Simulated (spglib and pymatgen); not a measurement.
This cell was written in a non-standard basis with a shifted origin.

```cif
data_Ni4Yb12
_chemical_formula_sum 'Ni4 Yb12'
_space_group_name_H-M_alt 'P 1'
_space_group_IT_number 1
_cell_length_a 9.62950
_cell_length_b 11.52955
_cell_length_c 13.60588
_cell_angle_alpha 32.071
_cell_angle_beta 84.898
_cell_angle_gamma 111.415
loop_
_space_group_symop_operation_xyz
  'x, y, z'
loop_
_atom_site_label
_atom_site_type_symbol
_atom_site_fract_x
_atom_site_fract_y
_atom_site_fract_z
_atom_site_occupancy
Ni1 Ni 0.57110 0.23767 0.21419 1
Ni2 Ni 0.17580 0.56843 0.38343 1
Ni3 Ni 0.17580 0.34237 0.10949 1
Ni4 Ni 0.57110 0.46373 0.48813 1
Yb1 Yb 0.11278 0.38452 0.88740 1
Yb2 Yb 0.27424 0.70182 0.07010 1
Yb3 Yb 0.97914 0.80503 0.64683 1
Yb4 Yb 0.63412 0.42158 0.71022 1
Yb5 Yb 0.47266 0.10428 0.52752 1
Yb6 Yb 0.63412 0.76574 0.86606 1
Yb7 Yb 0.11278 0.04036 0.73156 1
Yb8 Yb 0.47266 0.76012 0.37168 1
Yb9 Yb 0.27424 0.04598 0.22594 1
Yb10 Yb 0.76776 0.09365 0.35821 1
Yb11 Yb 0.97914 0.71245 0.23941 1
Yb12 Yb 0.76776 0.00107 0.95079 1
```

**Question.** What is the symmetry of this crystal? Give space group, standard cell and sites.

**Answer.** Orthorhombic, point group mmm, Pearson symbol oP16; the primitive cell holds 16 atoms. Sites, in one of the equivalent choices of origin:

Space group Pnma (No. 62); a = 7.2242 Å, b = 9.6121 Å, c = 6.3669 Å, α = 90.00°, β = 90.00°, γ = 90.00°

| atom | site | symmetry | x | y | z |
|---|---|---|---|---|---|
| Yb | 8d | 1 | 0.1721 | 0.0701 | 0.1693 |
| Yb | 4c | .m. | 0.0463 | 0.2500 | 0.6443 |
| Ni | 4c | .m. | 0.3870 | 0.2500 | 0.4476 |

Structure: Materials Project mp-1189509, relaxed with DFT. By spglib and pymatgen, symprec 0.01 Å.
